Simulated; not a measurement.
## H_F in Li2SnF6 (P-31m): charge-transition levels and formation energies

Wanted: the transition levels of a hydrogen on a lattice site in Li2SnF6 (P-31m), from a cell of 72 host atoms with 1 F taken out and 1 H put in.

Calculated with an electronic-structure code; place-levels on HSE06 runs: charge-transition levels and formation energies with image-charge correction and potential alignment at the atomic sites.

### 1. Starting point

The cell holds 72 atoms: 16 Li, 8 Sn, 47 F and 1 H. Its edges and angles: a = 9.926 Å, b = 9.926 Å, c = 9.129 Å, α = 90.0°, β = 90.0°, γ = 120.0°. It derives from Li2SnF6 (space group P-31m). Nearest the centre at fractional (0.337, 0.500, 0.627): H33 at 0.00 Å, Sn66 at 1.99 Å, Li28 at 2.02 Å, Li11 at 2.02 Å, F72 at 2.77 Å, F14 at 2.77 Å, F67 at 2.80 Å, F53 at 2.80 Å.

Coordinates:

```xyz
72
Lattice="9.9260 0.0000 0.0000 -4.9630 8.5962 0.0000 0.0000 0.0000 9.1294" Properties=species:S:1:pos:R:3 pbc="T T T"
Li    2.4815    1.4327    2.2824
Li    0.0000    2.8654    2.2824
Sn    0.0000    0.0000    0.0000
F     0.8091    1.4014    1.1563
F     1.6724    2.8967    3.4084
F     3.3448    0.0000    1.1563
F     1.6182    0.0000    3.4084
F    -1.6724    2.8967    1.1563
F    -0.8091    1.4014    3.4084
Li    2.4815    1.4327    6.8471
Li    0.0000    2.8654    6.8471
Sn    0.0000    0.0000    4.5647
F     0.8091    1.4014    5.7210
F     1.6724    2.8967    7.9731
F     3.3448    0.0000    5.7210
F     1.6182    0.0000    7.9731
F    -1.6724    2.8967    5.7210
F    -0.8091    1.4014    7.9731
Li    0.0000    5.7308    2.2824
Li   -2.4815    7.1635    2.2824
Sn   -2.4815    4.2981    0.0000
F    -1.6724    5.6995    1.1563
F    -0.8091    7.1948    3.4084
F     0.8633    4.2981    1.1563
F    -0.8633    4.2981    3.4084
F    -4.1539    7.1948    1.1563
F    -3.2906    5.6995    3.4084
Li    0.0000    5.7308    6.8471
Li   -2.4815    7.1635    6.8471
Sn   -2.4815    4.2981    4.5647
F    -1.6724    5.6995    5.7210
F    -0.8091    7.1948    7.9731
H     0.8633    4.2981    5.7210
F    -0.8633    4.2981    7.9731
F    -4.1539    7.1948    5.7210
F    -3.2906    5.6995    7.9731
Li    7.4445    1.4327    2.2824
Li    4.9630    2.8654    2.2824
Sn    4.9630    0.0000    0.0000
F     5.7721    1.4014    1.1563
F     6.6354    2.8967    3.4084
F     8.3078    0.0000    1.1563
F     6.5812    0.0000    3.4084
F     3.2906    2.8967    1.1563
F     4.1539    1.4014    3.4084
Li    7.4445    1.4327    6.8471
Li    4.9630    2.8654    6.8471
Sn    4.9630    0.0000    4.5647
F     5.7721    1.4014    5.7210
F     6.6354    2.8967    7.9731
F     8.3078    0.0000    5.7210
F     6.5812    0.0000    7.9731
F     3.2906    2.8967    5.7210
F     4.1539    1.4014    7.9731
Li    4.9630    5.7308    2.2824
Li    2.4815    7.1635    2.2824
Sn    2.4815    4.2981    0.0000
F     3.2906    5.6995    1.1563
F     4.1539    7.1948    3.4084
F     5.8263    4.2981    1.1563
F     4.0997    4.2981    3.4084
F     0.8091    7.1948    1.1563
F     1.6724    5.6995    3.4084
Li    4.9630    5.7308    6.8471
Li    2.4815    7.1635    6.8471
Sn    2.4815    4.2981    4.5647
F     3.2906    5.6995    5.7210
F     4.1539    7.1948    7.9731
F     5.8263    4.2981    5.7210
F     4.0997    4.2981    7.9731
F     0.8091    7.1948    5.7210
F     1.6724    5.6995    7.9731
```

Screening for the image-charge correction: ε∞ = 2.29, ε0 = (6.70, 6.70, 8.44), from a response run on this crystal (DFPT, PBEsol) at that run's own cell.

The cell's shortest repeat is 9.1 Å.

### 2. Charge states

A transition level is the Fermi level at which two charge states cost the same, so each charge needs its own total energy, at its own relaxed structure.

Random displacements of about 0.05 Å break the site symmetry at the start, so that the relaxation can reach a distorted minimum if there is one. Forces are taken at one point at (¼, ¼, ¼). The cell holds 1 electron more than the neutral one, with a uniform background that keeps it neutral on the whole. The electron count is odd, so at least one spin is unpaired; this run locks the moment at 1 μB.

One state's input; the others differ in charge, spin, start and seed, and in occupations where the table says so.

File qm1_M1.relax/input.yaml:

```yaml
crystal:
  lattice:
    - [4.96300189, 3.0e-08, 0.0]
    - [-2.48150097, 4.2980857, 0.0]
    - [0.0, 0.0, 4.5647028]
  atoms:
    - { symbol: Li, position: [0.666667, 0.333333, 0.5] }
    - { symbol: Li, position: [0.333333, 0.666667, 0.5] }
    - { symbol: Sn, position: [0.0, 0.0, 0.0] }
    - { symbol: F, position: [0.326052, 0.326052, 0.253305] }
    - { symbol: F, position: [0.673948, 0.673948, 0.746695] }
    - { symbol: F, position: [0.673948, 0.0, 0.253305] }
    - { symbol: F, position: [0.326052, 0.0, 0.746695] }
    - { symbol: F, position: [0.0, 0.673948, 0.253305] }
    - { symbol: F, position: [0.0, 0.326052, 0.746695] }
  supercell: [2, 2, 2]
  defects: [{ substitution: { at: 32, symbol: H } }]
total_charge: -1
basis:
  ecutwfc: 420
  xc_grid: 2
hamiltonian:
  xc: pbesol
kpoints:
  mp_grid: { grid: [1, 1, 1], shift: [0.25, 0.25, 0.25] }
magnetization:
  spin_polarized: true
  initial_magnetization: 1
  spin_locking: { lock_magnetization: hard }
scf:
  occupations: { method: fixed }
  max_iter: 80
output:
  forces: true
  charged_corrections:
    epsilon: 2.29
    static_epsilon: [6.7, 6.7, 8.44]
    defect_position: [0.336974, 0.5, 0.626653]
relax:
  f_tol: 0.02
  max_steps: 60
  random_displacement: { amplitude: 0.05, seed: 6700 }
checkpoint:
  write: "../qm1_M1.relax.run"
  compress: false
  write_wavefunctions: true
  write_every: 100000
```

The run is started by

```bash
> dft run input.yaml --threads 5 --pin off --max-ram 56524MiB --backend cuda --events-out ev --progress --plain --runs-dir out
```

Exact exchange opens the gap and lessens the self-interaction that spreads bound carriers; this run is a single point that starts from the saved hybrid relaxation.

The run of this state that the levels use, under HSE06:

File qm1_M1.hybq/input.yaml:

```yaml
crystal:
  checkpoint: "../qm1_M1.hrelax.run"
  host: checkpoint
total_charge: -1
basis:
  ecutwfc: 420
  xc_grid: 2
hamiltonian:
  xc: hse06
kpoints:
  mp_grid: { grid: [1, 1, 1], shift: [0.25, 0.25, 0.25] }
magnetization:
  spin_polarized: true
  initial_magnetization: 1
  spin_locking: { lock_magnetization: hard }
scf:
  occupations: { method: fixed }
  max_iter: 80
output:
  forces: true
  charged_corrections:
    epsilon: 2.29
    static_epsilon: [6.7, 6.7, 8.44]
    defect_position: [0.336974, 0.5, 0.626653]
  eigenvalues: true
  eigenstates: { localisation: true }
  populations: true
  efg: {}
  write_density: true
  write_potential: true
  volumetric_format: npy
checkpoint:
  read: "../qm1_M1.hrelax.run"
  write: "../qm1_M1.hybq.run"
  compress: false
  write_wavefunctions: false
  write_every: 100000
```

Relaxations under PBEsol at one point at (¼, ¼, ¼); times on 1 × NVIDIA H100 80GB HBM3 with 5 threads of AMD EPYC 7R13 (Zen 3), shared host:

```
charge  moment (μB)  occupations    outcome  steps  largest displacement against the far atoms (Å)   time
    −1            1        fixed  converged     11                                            0.22   16 s
     0            0        fixed  converged      7                                            0.21  8.7 s
    +1            1        fixed  converged     29                                            2.26   40 s
```

Relaxations under HSE06 at the zone centre alone; times on 1 × NVIDIA H100 80GB HBM3 with 5 threads of AMD EPYC 7R13 (Zen 3), shared host:

```
charge  moment (μB)  occupations    outcome  steps  largest displacement against the far atoms (Å)  time
    −1            1        fixed  converged      4                                            0.23  27 s
     0            0        fixed  converged      4                                            0.23  17 s
    +1            1        fixed  converged      7                                            2.28  43 s
```

Single points under HSE06 at one point at (¼, ¼, ¼); times on 1 × NVIDIA H100 80GB HBM3 with 5 threads of AMD EPYC 7R13 (Zen 3), shared host:

```
charge  moment (μB)  occupations    outcome  time
    −1            1        fixed  converged  32 s
     0            0        fixed  converged  11 s
    +1            1        fixed  converged  32 s
```

Distances (Å) from H33 to the nearest atoms after relaxation with HSE06:

```
charge  moment (μB)       1.       2.       3.      4.      5.       6.
    −1            1  Sn 1.70  Li 2.38  Li 2.40  F 2.71  F 2.72   F 2.74
     0            0  Sn 1.70  Li 2.39  Li 2.39  F 2.72  F 2.72   F 2.74
    +1            1   F 1.00   F 1.36  Li 2.06  F 2.43  F 2.66  Sn 2.70
```

### 3. place-levels, HSE06

A charged cell interacts with its images and the background, and its potential has another zero than the host's. place-levels removes the first by a point-charge model, screened by the static dielectric constant since the ions have relaxed around the charge, and the second by comparing potentials at atoms far from the defect.

The host is a run of the defect-free crystal in the same cutoffs, grids and k-points, so that basis and sampling errors cancel in part in the differences. The host is run in a cell of 9 atoms on a matching mesh. Its band edges are searched through the zone by a band path, so the gap is smaller than, or equal to, that on the mesh. Chemical potentials are energies per atom of F (F2 molecule) and H (H2 molecule), run with the same functional and cutoff.

File levels.hybq.yaml:

```yaml
host:
  run: host.hybq.run
states: [qm1_M1.hybq.run, q0.hybq.run, qp1_M1.hybq.run]
geometry_from:
  qm1_M1.hybq.run: qm1_M1.hrelax.run
  q0.hybq.run: q0.hrelax.run
  qp1_M1.hybq.run: qp1_M1.hrelax.run
  host.hybq.run: host.hrelax.run
chemical_potentials:
  F:
    energy: -805.249335
    dataset: <sha256 of the dataset>
  H:
    energy: -15.897708
    dataset: "<sha256 of the dataset>"
```

The run is started by

```bash
> dft place-levels levels.hybq.yaml -- --threads 5 --pin off --max-ram 56524MiB
```

Numbers of over 12 decimals in the logs are rounded to 6 here.

The log of the run:

```text
[... repeated set-up lines and file paths are left out, and long positions are rounded to six places ...]
(+1/0) 3.784 eV above the valence edge, 4.097 eV under the conduction edge
(0/-1) 7.608 eV above the valence edge, 0.273 eV under the conduction edge
formation energy of charge +1: +0.130 eV with the Fermi level at the valence edge
formation energy of charge 0: +3.914 eV with the Fermi level at the valence edge
formation energy of charge -1: +11.522 eV with the Fermi level at the valence edge
  edges by hse06, gap 7.881 eV; the host is sampled to repeats of 13.49 Å
  the defect's cells are sampled to repeats of 13.49 Å, like sampling
  charge +1: -89571.1822 eV with its correction of +0.189 eV, at epsilon [6.7, 6.7, 8.44], aligned at sites: -0.1188 eV, mean over 40 atomic sites at or beyond 4.56 Å from the host's site at [0.3381, 0.5000, 0.6262] by the defect at [0.3370, 0.5000, 0.6267], [...]
  charge 0: +0.000 eV for its dipole among its images, +0.011 omitted
  charge -1: -89559.6442 eV with its correction of +0.272 eV, at epsilon [6.7, 6.7, 8.44], aligned at sites: +0.0362 eV, mean over 40 atomic sites at or beyond 4.56 Å from the host's site at [0.3381, 0.5000, 0.6262] by the defect at [0.3370, 0.5000, 0.6267], [...]
  of the host: (host) hybrid's levels can ripple along a path where its exchange mesh is coarse, and an extremum then takes the crest, of which none of its warnings tells: converge the edges in the exchange mesh (kpoints.mp_grid)
  of states[2] (qp1_M1.hybq.run): how wide its charge is, is not read beside other atoms or cores, and a band state would take no correction. [...]
  of states[1] (q0.hybq.run): its displacements don't fall off away from the defect: farther atoms stand 0.029 Å off the host's places. [...]
  of states[0] (qm1_M1.hybq.run): how wide its charge is, is not read beside other atoms or cores, and a band state would take no correction. [...]
```

Run time: 0.22 s. Hardware: 5 threads of AMD EPYC 7R13 (Zen 3), shared host.

Levels between the charges placed, in eV above the valence top:

```
       gap (eV)  (+1/0)  (0/−1)
HSE06      7.88    3.78    7.61
```

Corrections by state:

```
charge  moment (μB)  image terms and alignment (eV)  band filling (eV)                               ε used  over the lowest of its charge, as the program ranks them, band filling apart (eV)
    +1          1.0                           0.189                  -  principal values (6.70, 6.70, 8.44)                                                                              0.000
     0          0.0                           0.000                  -                                    -                                                                              0.000
    −1          1.0                           0.272                  -  principal values (6.70, 6.70, 8.44)                                                                              0.000
```

From the program's caveats on the states, each cut to its opening words:

- charge +1 (1 μB), −1 (1 μB): how wide its charge is, is not read beside other atoms or cores, and a band state would take no correction
- charge +1 (1 μB): its displacements don't fall off away from the defect: farther atoms stand 0.053 Å off the host's places
- charge +1 (1 μB), −1 (1 μB): flagged: stability check not made
- charge 0: its displacements don't fall off away from the defect: farther atoms stand 0.029 Å off the host's places
- charge −1 (1 μB): its alignment with the host at atomic sites is doubtful: the mean over the far sites moves by +0.1012 eV from their farther parts to their nearer, more than [...]
- charge −1 (1 μB): its displacements don't fall off away from the defect: farther atoms stand 0.052 Å off the host's places

Chemical potentials of the elements' reference phases, run alike. Formation energy by charge state (elemental references; gap 7.88 eV):

```
charge  at valence top (eV)  at conduction bottom (eV)  correction included (eV)
    +1                 0.13                       8.01                      0.19
     0                 3.91                       3.91                      0.00
    −1                11.52                       3.64                      0.27
```

(Fermi level (eV), lowest formation energy (eV)): (0.00, 0.13), (0.72, 0.85), (1.43, 1.56), (2.15, 2.28), (2.86, 2.99), (3.58, 3.71), (4.30, 3.91), (5.02, 3.91), (5.73, 3.91), (6.45, 3.91), (7.17, 3.91), (7.88, 3.64)

The lowest state changes at 3.78 eV (+1/0) and 7.61 eV (0/−1) above the valence top.

### 4. Summary of results

| Item | Value |
| --- | --- |
| gap of the host | 7.88 eV (HSE06) |
| level (plus 1/0) | 3.78 eV above the valence top |
| level (0/minus 1) | 7.61 eV above the valence top |
| lowest of the charges placed, just above the valence top (0.02 eV) | +1 |
| lowest of the charges placed, just below the conduction bottom (0.02 eV) | −1 |
| lowest formation energy at mid-gap of the charges run, elemental references | 3.91 eV |

What this shows: Of the charges placed (−1, 0 and +1), the lowest changes at 3.78 eV (+1/0) and 7.61 eV (0/−1) above the valence top, in a gap of 7.88 eV. Charges above +1 and below −1 were not placed, so these runs say nothing of levels that involve them. States placed: +1 at 1 μB; 0 at 0 μB; −1 at 1 μB. Other spin states or structures, where not listed, weren't placed. At charge +1 the atom put in ends up to 2.2 Å from its starting place, so the name tells the start alone and the levels can join different sites. H is taken at its element; compounds, which aren't counted here, bound the chemical potentials and would shift these formation energies. The program doubts the alignment of potentials for at least one state, a sign that the cell is small. What this leaves open: one k-point off the zone centre stands for the whole zone; where a gas molecule sets a chemical potential or the host's formation energy, its binding is uncorrected; spin–orbit coupling, which can matter with heavy atoms, is left out.

[Logs are printed without paths, hosts, clocks, repeated set-up lines and the standing remarks that a program may print on its own settings, such as how far it seeks lower states.]

[Hosts, paths, dates, database ids (printed as entryN), source tags and the programs' standing remarks are cut or masked in the printed files.]

[Where a table of states has a column of steps, it counts the stored structures, which are thinned; the runs took as many ionic steps or more.]

[A defect's name tells the site on which it was built; relaxed atoms can leave that site.]

[For some hosts the program warned that the k-mesh of the response run may be too coarse for force constants and the static dielectric constant; such warnings are not shown here.]
